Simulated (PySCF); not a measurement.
Gas-phase reaction: 2 H2O + 4 BHF2 ⇌ 2 BF2OH + B2H6 + 2 F2

Energies from PySCF, thermal terms from the rigid-rotor harmonic-oscillator model, ideal gas at 1 bar. † marks an energy on the PBE0/def2-TZVP geometry and frequencies; other levels use their own. CCSD(T) freezes the core. 6-31G* has spherical d functions here. All species are closed-shell singlets. B3LYP is the form with VWN-RPA correlation. BF2OH: computed as isolated molecules; such fragments, hydroxides, amides, oligomers or adducts are transient or little studied in the gas. CCSD(T) isn't extrapolated to the basis-set limit; its ΔH°(298 K) is 1243.1 kJ in def2-SVP and 1267.9 kJ in def2-TZVPP. The harmonic model lacks anharmonicity and excited electronic states, which grow with temperature; levels with a mode under 35 cm⁻¹ are left out. Internal rotation in BF2OH is treated as a harmonic vibration of one conformer, which makes the entropy rough.

```json
[
 {"level": "B3LYP/6-31G*", "ΔE electronic, kJ": "1198", "ΔH°(298 K), kJ": "1196", "ΔS°(298 K), J/K": "-175", "ΔG°(1200 K), kJ": "1397"},
 {"level": "BLYP/def2-TZVP†", "ΔE electronic, kJ": "1219", "ΔH°(298 K), kJ": "1218", "ΔS°(298 K), J/K": "-174", "ΔG°(1200 K), kJ": "1419"},
 {"level": "CCSD(T)/def2-TZVPP†", "ΔE electronic, kJ": "1269", "ΔH°(298 K), kJ": "1268", "ΔS°(298 K), J/K": "-174", "ΔG°(1200 K), kJ": "1469"},
 {"level": "HF/6-31G*", "ΔE electronic, kJ": "1366", "ΔH°(298 K), kJ": "1364", "ΔS°(298 K), J/K": "-177", "ΔG°(1200 K), kJ": "1570"},
 {"level": "M06-2X/def2-TZVP†", "ΔE electronic, kJ": "1287", "ΔH°(298 K), kJ": "1286", "ΔS°(298 K), J/K": "-174", "ΔG°(1200 K), kJ": "1487"},
 {"level": "PBE/def2-SVP", "ΔE electronic, kJ": "1155", "ΔH°(298 K), kJ": "1151", "ΔS°(298 K), J/K": "-172", "ΔG°(1200 K), kJ": "1346"},
 {"level": "PBE0/def2-QZVP†", "ΔE electronic, kJ": "1244", "ΔH°(298 K), kJ": "1243", "ΔS°(298 K), J/K": "-174", "ΔG°(1200 K), kJ": "1444"},
 {"level": "PBE0/def2-SVP†", "ΔE electronic, kJ": "1210", "ΔH°(298 K), kJ": "1208", "ΔS°(298 K), J/K": "-174", "ΔG°(1200 K), kJ": "1409"},
 {"level": "LDA/def2-TZVP†", "ΔE electronic, kJ": "1169", "ΔH°(298 K), kJ": "1168", "ΔS°(298 K), J/K": "-174", "ΔG°(1200 K), kJ": "1369"},
 {"level": "ωB97M-V/def2-TZVP†", "ΔE electronic, kJ": "1249", "ΔH°(298 K), kJ": "1248", "ΔS°(298 K), J/K": "-174", "ΔG°(1200 K), kJ": "1449"},
 {"level": "ωB97X-V/def2-TZVP†", "ΔE electronic, kJ": "1235", "ΔH°(298 K), kJ": "1234", "ΔS°(298 K), J/K": "-174", "ΔG°(1200 K), kJ": "1435"}
]
```
ΔH° is lowest at PBE/def2-SVP and highest at HF/6-31G*. No reference value is set beside these.
